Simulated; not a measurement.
Run on the (100) slab of ZnS (cut from a parent of space group no. 216; 8 atoms in the cell): relaxation of the atoms.

Method of the run: PBE, PAW files (plane waves).

The change in words: atoms moved at random; relax: default → atoms; relax.f_tol: default → 0.1 eV/Å. Reference geometry:
```xyz
8
Lattice="3.7386 0.0000 0.0000 -3.7386 3.7386 0.0000 0.0000 0.0000 19.4279" Properties=species:S:1:pos:R:3 pbc="T T T"
S      1.8693     0.0000     5.0000
S      0.0000     1.8693     7.6937
S      1.8693     0.0000    10.3874
S      0.0000     1.8693    13.0811
Zn     0.0000     0.0000     9.0405
Zn    -1.8693     1.8693     6.3469
Zn     0.0000     0.0000    14.4279
Zn    -1.8693     1.8693    11.7342
```

Reference input (self-consistent single point, DFT, PBE, plane waves, PAW files): basis.ecutwfc = 420 eV; kpoints.mp_grid.grid = 7 7 1; hamiltonian.xc = pbe; hamiltonian.pseudopotentials = {kind: paw} (an earlier, softer set of the program's PAW files); scf.occupations.method = fermi_dirac; scf.occupations.width = 0.136 eV. This run's input differs from it in these lines:

Input for the program:
```diff
@@ -6,10 +6,10 @@
   atoms:
-    - { symbol: S, position: [0.500000, 0.000000, 0.257362] }
-    - { symbol: S, position: [0.500000, 0.500000, 0.396013] }
-    - { symbol: S, position: [0.500000, 0.000000, 0.534664] }
-    - { symbol: S, position: [0.500000, 0.500000, 0.673315] }
-    - { symbol: Zn, position: [0.000000, 0.000000, 0.465336] }
-    - { symbol: Zn, position: [0.000000, 0.500000, 0.326690] }
-    - { symbol: Zn, position: [0.000000, 0.000000, 0.742638] }
-    - { symbol: Zn, position: [0.000000, 0.500000, 0.603987] }
+    - { symbol: S, position: [0.499852, -0.004251, 0.256338] }
+    - { symbol: S, position: [0.499692, 0.501191, 0.396095] }
+    - { symbol: S, position: [0.506615, 0.003097, 0.535044] }
+    - { symbol: S, position: [0.492279, 0.495192, 0.673154] }
+    - { symbol: Zn, position: [-0.017060, -0.007840, 0.464512] }
+    - { symbol: Zn, position: [0.010536, 0.507795, 0.326572] }
+    - { symbol: Zn, position: [0.013136, 0.007858, 0.742631] }
+    - { symbol: Zn, position: [-0.005050, 0.496956, 0.605660] }
 basis:
@@ -28,2 +28,4 @@
     width: 0.136
+relax:
+  f_tol: 0.1
 output:
```

Output, abridged:

```
   [... SCF lines of the steps left out ...]
relax step   1: F+E_penalty+E_count = -16887.27620773 eV  Δ(F+E_penalty+E_count) = +0.000e0 eV  max|allowed force component| = 8.099e-1 eV/Å  Δτ_max = 0.0000 Å  (11 SCF iters, dr2 threshold 1.00e-4 eV, accepted)
relax step   2: F+E_penalty+E_count = -16887.41650329 eV  Δ(F+E_penalty+E_count) = -1.403e-1 eV  max|allowed force component| = 5.094e-1 eV/Å  Δτ_max = 0.1446 Å  (8 SCF iters, dr2 threshold 4.10e-5 eV, accepted)
relax step   3: F+E_penalty+E_count = -16887.48090594 eV  Δ(F+E_penalty+E_count) = -6.440e-2 eV  max|allowed force component| = 5.838e-2 eV/Å  Δτ_max = 0.1260 Å  (8 SCF iters, dr2 threshold 1.62e-5 eV, accepted)
relax step   4: F+E_penalty+E_count = -16887.48091090 eV  Δ(F+E_penalty+E_count) = -4.954e-6 eV  max|allowed force component| = 5.893e-2 eV/Å  Δτ_max = 0.0000 Å  (5 SCF iters, accepted)
Stability not checked: this state was not tested for a lower state beside it, because too few of the mixer's solves of this state at the end of the SCF gave a …
Free energy (F): -16887.480911 eV
Internal energy: -16887.267823 eV  (E = F + TS)
E sigma→0 (E₀):  -16887.374367 eV
Entropy (-TS):   -0.213088 eV (-26.636 meV/atom)
Fermi energy:    1.421459 eV
--- Forces (eV/Å), atoms counted from 1 ---
  atom   1  S      0.00038775     0.00042028     0.04585940
  atom   2  S      0.00471405     0.00049172    -0.05892329
  atom   3  S      0.00032876     0.00365108    -0.00161539
  atom   4  S     -0.00120146    -0.00413768    -0.01262512
  atom   5  Zn     0.00980099    -0.00318102     0.00843690
   [... lines left out ...]
    - { symbol: Zn, position: [-0.0023016290122560793, 2.9596811690718452e-5, 0.4611397930047829] }
    - { symbol: Zn, position: [-0.000165235213478665, 0.4991523309366801, 0.31422558409788093] }
    - { symbol: Zn, position: [0.0035601403027473414, 0.0010934538342563713, 0.7553662145572305] }
    - { symbol: Zn, position: [0.00030384168379582466, 0.4998005196424633, 0.6067483766817559] }
```

The run converged. 

Summary of the result:
| Property | Result |
|---|---|
| Free energy E − TS (on the zero of these files) | -16887.4809 eV |
| Pressure averaged over the cell with its vacuum | 0.32 GPa |
| Largest force (vector length) | 0.059 eV/Å |
| Relaxation steps | 4 |

The starting cell comes from a database of computed structures (which also holds hypothetical and non-ambient phases and stackings), without a prior relaxation at this level. The slab is cut from that crystal, and its faces start unrelaxed. Its lattice was rescaled in the plane by a random factor within 2.5 % of one. For this run, on top of that: atoms moved at random. Spin polarisation is off, though cut faces can carry moments. The two faces of this cut differ, and no dipole correction was used.

Cost on one core of a shared machine: roughly 2 min.
